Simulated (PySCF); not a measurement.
CH6Si2, neutral, multiplicity 1. Atoms are numbered in the order given.

```xyz
9

Si     1.0670     0.2301     0.2679
C      0.0590     1.8376     0.0633
H     -0.9875     1.8000     0.4099
H      0.0122     1.9981    -1.0342
H      0.5599     2.7164     0.4979
Si    -0.7954    -1.1708    -0.2243
H     -0.4691    -2.5953    -0.5359
H     -1.6272    -0.6188    -1.3422
H     -1.6437    -1.1556     1.0148
```
Charge 0, spin multiplicity 1.

Coordinates come from a ωB97X-D3(BJ)/def2-SVP optimisation.

All values below come from ωB97X/def2-TZVPD (PySCF).

Mulliken values depend strongly on the basis, most of all with diffuse functions as here. ESP charges are fitted to the potential on shells at 1.4 to 2.0 van der Waals radii. Atomic charges (e):

```tsv
atom	Mulliken	meta-Löwdin	ESP fit	IAO
Si1	0.10	0.26	-0.21	0.31
C2	-0.83	-0.57	0.14	-0.71
H3	0.26	0.12	-0.04	0.15
H4	0.24	0.13	0.03	0.16
H5	0.29	0.12	-0.01	0.15
Si6	0.24	0.20	0.55	0.29
H7	-0.14	-0.09	-0.17	-0.12
H8	-0.08	-0.09	-0.16	-0.12
H9	-0.08	-0.09	-0.13	-0.11
```
